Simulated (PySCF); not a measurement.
Gas-phase reaction: 4 GaH2Cl ⇌ 2 GaHCl2 + Ga2H6

Energies from PySCF, thermal terms from the rigid-rotor harmonic-oscillator model, ideal gas at 1 bar. † marks an energy on the PBE0/def2-TZVP geometry and frequencies; other levels use their own. MP2 freezes the core. 6-31G* has spherical d functions here. All species are closed-shell singlets. B3LYP is the form with VWN-RPA correlation. Ga: all electrons, no relativistic terms. GaH2Cl, GaHCl2, Ga2H6: computed as isolated molecules; such fragments, hydroxides, amides, oligomers or adducts are transient or little studied in the gas. MP2 isn't extrapolated to the basis-set limit; its ΔH°(298 K) is -84.9 kJ in def2-SVP and -94.7 kJ in def2-TZVPP. The harmonic model lacks anharmonicity and excited electronic states, which grow with temperature; levels with a mode under 35 cm⁻¹ are left out.

```json
[
 {"level": "B3LYP/6-31G*", "ΔE electronic, kJ": "-62", "ΔH°(298 K), kJ": "-55", "ΔS°(298 K), J/K": "-159", "ΔG°(1800 K), kJ": "212"},
 {"level": "HF/def2-TZVP†", "ΔE electronic, kJ": "-45", "ΔH°(298 K), kJ": "-36", "ΔS°(298 K), J/K": "-161", "ΔG°(1800 K), kJ": "235"},
 {"level": "MP2/def2-SVP†", "ΔE electronic, kJ": "-93", "ΔH°(298 K), kJ": "-85", "ΔS°(298 K), J/K": "-161", "ΔG°(1800 K), kJ": "186"},
 {"level": "PBE0/def2-QZVP†", "ΔE electronic, kJ": "-93", "ΔH°(298 K), kJ": "-84", "ΔS°(298 K), J/K": "-161", "ΔG°(1800 K), kJ": "187"},
 {"level": "r2SCAN/def2-TZVP†", "ΔE electronic, kJ": "-107", "ΔH°(298 K), kJ": "-99", "ΔS°(298 K), J/K": "-161", "ΔG°(1800 K), kJ": "173"}
]
```
ΔH° is lowest at r2SCAN/def2-TZVP† and highest at HF/def2-TZVP†. No reference value is set beside these.
